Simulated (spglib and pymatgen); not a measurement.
The cell below is in an arbitrary setting: basis, origin, orientation and order of atoms are not standard.

```yaml
crystal:
  lattice:
    - [-4.18469, 4.18469, -4.18469]
    - [-4.18469, 4.18469, 0.00000]
    - [4.18469, 0.00000, 4.18469]
  atoms:
    - { symbol: C, position: [0.73472, 0.98746, 0.43124] }
    - { symbol: Rh, position: [0.23472, 0.98746, 0.93124] }
    - { symbol: Rh, position: [0.23472, 0.48746, 0.93124] }
    - { symbol: Rh, position: [0.23472, 0.48746, 0.43124] }
    - { symbol: Sm, position: [0.23472, 0.98746, 0.43124] }
```

Q: What is the symmetry of this crystal? Give space group, standard cell and sites.

A: Cubic, point group m-3m, Pearson symbol cP5, anti-perovskite structure; the primitive cell holds 5 atoms. Sites, in one of the equivalent choices of origin:

Space group Pm-3m (No. 221); a = b = c = 4.1847 Å, α = β = γ = 90.00°

| atom | site | symmetry | x | y | z |
|---|---|---|---|---|---|
| Sm | 1a | m-3m | 0.0000 | 0.0000 | 0.0000 |
| Rh | 3c | 4/mm.m | 0.0000 | 0.5000 | 0.5000 |
| C | 1b | m-3m | 0.5000 | 0.5000 | 0.5000 |

Structure: Materials Project mp-7167, relaxed with DFT. (spglib and pymatgen; tolerance 0.01 Å.)
